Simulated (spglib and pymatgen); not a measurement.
Space group P-62m (No. 189); a = b = 7.8336 Å, c = 4.1438 Å, α = β = 90.00°, γ = 120.00°

| atom | site | symmetry | x | y | z |
|---|---|---|---|---|---|
| Pr | 3g | m2m | 0.4092 | 0.4092 | 0.5000 |
| Pd | 2c | -6.. | 0.3333 | 0.6667 | 0.0000 |
| Pd | 1b | -62m | 0.0000 | 0.0000 | 0.5000 |
| Pb | 3f | m2m | 0.0000 | 0.2561 | 0.0000 |

**Question.** How many optical modes are there at Γ, of which symmetry, and which show in IR and Raman spectra?

**Answer.** Point group -6m2, 9 atoms in the primitive cell, 27 modes. Γ = 2A1' + 2A2' + 7E' + A1'' + 4A2'' + 2E''. Acoustic: E' + A2''. IR active: 6E' + 3A2''. Raman active: 2A1' + 6E' + 2E''. Silent: 2A2' + A1''. (Labels as in phonopy's character tables, standard setting.)

Structure: Materials Project mp-1095120, relaxed with DFT. By spglib and pymatgen, symprec 0.01 Å.
